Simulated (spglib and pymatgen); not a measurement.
An unreduced description of a crystal follows.

```yaml
crystal:
  lattice:
    - [4.51872, 4.51872, 9.03745]
    - [-4.51872, -4.51872, 0.00000]
    - [0.00000, -4.51872, -4.51872]
  atoms:
    - { symbol: Co, position: [0.78772, 0.44508, 0.90510] }
    - { symbol: Cs, position: [0.53772, 0.69508, 0.90510] }
    - { symbol: Cs, position: [0.03772, 0.19508, 0.90510] }
    - { symbol: F, position: [0.57872, 0.23608, 0.48710] }
    - { symbol: F, position: [0.99672, 0.65408, 0.90510] }
    - { symbol: F, position: [0.99672, 0.23608, 0.32310] }
    - { symbol: F, position: [0.99672, 0.65408, 0.32310] }
    - { symbol: F, position: [0.57872, 0.23608, 0.90510] }
    - { symbol: F, position: [0.57872, 0.65408, 0.48710] }
    - { symbol: K, position: [0.28772, 0.94508, 0.90510] }
```

**Question.** Reduce this cell to its standard setting and name the space group.

**Answer.** Cubic, point group m-3m, Pearson symbol cF40; the primitive cell holds 10 atoms. Sites, in one of the equivalent choices of origin:

Space group Fm-3m (No. 225); a = b = c = 9.0374 Å, α = β = γ = 90.00°

```json
[
 {"atom": "K", "site": "4b", "symmetry": "m-3m", "x": "0.5000", "y": "0.5000", "z": "0.5000"},
 {"atom": "Cs", "site": "8c", "symmetry": "-43m", "x": "0.2500", "y": "0.2500", "z": "0.2500"},
 {"atom": "Co", "site": "4a", "symmetry": "m-3m", "x": "0.0000", "y": "0.0000", "z": "0.0000"},
 {"atom": "F", "site": "24e", "symmetry": "4m.m", "x": "0.0000", "y": "0.0000", "z": "0.2090"}
]
```

Coordinates from mp-540729 of the Materials Project (computed, not measured). (spglib and pymatgen; tolerance 0.01 Å.)
